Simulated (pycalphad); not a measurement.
CALPHAD calculation (pycalphad, COST 507 light-alloy database (1999)), 1 atm. These are 1990s assessments: newer ones move some temperatures and phases. Amounts are mole fractions of atoms.

Question: Give the equilibrium state of Sn-2.28Al (at.%) at 167 °C.

Answer: bct (Sn), fraction 0.981, with 0.43 Al at.%; fcc, fraction 0.019, with >99.99 Al at.%.

Question: Give the equilibrium state of Sn-2.28Al (at.%) at 237 °C.

Answer: liquid, fraction 0.999, with 2.2 Al at.%; fcc, fraction 0.001, with >99.99 Al at.%.
